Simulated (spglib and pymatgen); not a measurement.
# CsYZnTe₃: a form to analyse

An unreduced description of a crystal follows.

```cif
data_Cs2Te6Y2Zn2
_chemical_formula_sum 'Cs2 Te6 Y2 Zn2'
_space_group_name_H-M_alt 'P 1'
_space_group_IT_number 1
_cell_length_a 14.75268
_cell_length_b 14.75268
_cell_length_c 11.79406
_cell_angle_alpha 143.078
_cell_angle_beta 36.922
_cell_angle_gamma 108.902
loop_
_space_group_symop_operation_xyz
  'x, y, z'
loop_
_atom_site_label
_atom_site_type_symbol
_atom_site_fract_x
_atom_site_fract_y
_atom_site_fract_z
_atom_site_occupancy
Cs1 Cs 0.26753 0.23906 0.62933 1
Cs2 Cs 0.75753 0.72906 0.12933 1
Te1 Te 0.63342 0.60495 0.82196 1
Te2 Te 0.39164 0.36317 0.93670 1
Te3 Te 0.95468 0.92621 0.62933 1
Te4 Te 0.07038 0.04191 0.12933 1
Te5 Te 0.63342 0.60495 0.43670 1
Te6 Te 0.39164 0.36317 0.32196 1
Y1 Y 0.01253 0.98406 0.37933 1
Y2 Y 0.01253 0.98406 0.87933 1
Zn1 Zn 0.55237 0.52390 0.62933 1
Zn2 Zn 0.47269 0.44422 0.12933 1
```

Question: Find the space group, the conventional cell and the occupied Wyckoff positions.

Answer: Orthorhombic, point group mmm, Pearson symbol oS24; the primitive cell holds 12 atoms. Sites, in one of the equivalent choices of origin:

Space group Cmcm (No. 63); a = 4.460 Å, b = 17.154 Å, c = 11.794 Å, α = β = γ = 90.00°

```tsv
atom	site	symmetry	x	y	z
Cs	4c	m2m	0.0000	0.7450	0.2500
Y	4a	2/m..	0.0000	0.0000	0.0000
Zn	4c	m2m	0.0000	0.4602	0.2500
Te	8f	m..	0.0000	0.3791	0.0574
Te	4c	m2m	0.0000	0.0578	0.2500
```

The structure is the DFT-relaxed one (GGA, GGA+U or r2SCAN) of Materials Project entry mp-1103744. Analysis: spglib and pymatgen, 0.01 Å.
